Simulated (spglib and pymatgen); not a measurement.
# Pr$_{3}$Si$_{2}$S$_{8}$Cl: a form to analyse

```cif
data_Cl4Pr12S32Si8
_chemical_formula_sum 'Pr12 Si8 S32 Cl4'
_space_group_name_H-M_alt 'C2/c'
_space_group_IT_number 15
_space_group_name_Hall '-C 2yc'
_cell_length_a 15.82087
_cell_length_b 7.73864
_cell_length_c 11.05110
_cell_angle_alpha 90.000
_cell_angle_beta 97.666
_cell_angle_gamma 90.000
loop_
_space_group_symop_operation_xyz
  'x, y, z'
  '-x, -y, -z'
  '-x, y, -z+1/2'
  'x, -y, z+1/2'
  'x+1/2, y+1/2, z'
  '-x+1/2, -y+1/2, -z'
  '-x+1/2, y+1/2, -z+1/2'
  'x+1/2, -y+1/2, z+1/2'
loop_
_atom_site_label
_atom_site_type_symbol
_atom_site_symmetry_multiplicity
_atom_site_Wyckoff_symbol
_atom_site_fract_x
_atom_site_fract_y
_atom_site_fract_z
_atom_site_occupancy
Pr1 Pr 8 f 0.19560 0.12250 0.18550 1
Pr2 Pr 4 e 0.00000 0.62200 0.25000 1
Si1 Si 8 f 0.15980 0.53230 0.02920 1
S1 S 8 f 0.06590 0.34250 0.04900 1
S2 S 8 f 0.35380 0.25000 0.35790 1
S3 S 8 f 0.28380 0.42720 0.08540 1
S4 S 8 f 0.14740 0.41040 0.33940 1
Cl1 Cl 4 e 0.00000 0.00680 0.75000 1
```

Question: List the strongest reflections for Mo Kα radiation (λ = 0.71073 Å).

Answer: Simulated powder pattern, Mo Kα, λ = 0.71073 Å (kinematic, ideal powder, no thermal factors, no anomalous dispersion; the 30 strongest lines at most, above 1 %, up to 2θ = 45°):

```
2θ (°)  I/Imax (%)          hkl
------  ----------  -----------
5.20            43        (200)
5.87            34        (110)
6.76            32     (-1 1 1)
7.44            92        (002)
9.41            43        (310)
9.63            26        (202)
9.73            45     (-3 1 1)
10.50           72        (311)
11.18           90        (021)
11.96           46     (-4 0 2)
12.32           27     (-1 1 3)
12.64           37        (312)
13.55           22     (-2 2 2)
14.95          100     (-4 2 1)
15.38           51        (023)
15.41           66        (313)
15.63           33  (600)+(421)
15.71           72     (-1 1 4)
16.45           22        (204)
16.72           30        (223)
17.03           52     (-4 0 4)
17.67           38        (330)
17.74           59     (-4 2 3)
17.85           22     (-3 3 1)
18.22           28        (602)
18.28           52        (331)
18.90           23     (-7 1 1)
19.01           27        (710)
19.66           26        (621)
28.07           23        (642)
```

Structure: Materials Project mp-556179, relaxed with DFT. Worked out with spglib and pymatgen to 0.01 Å.
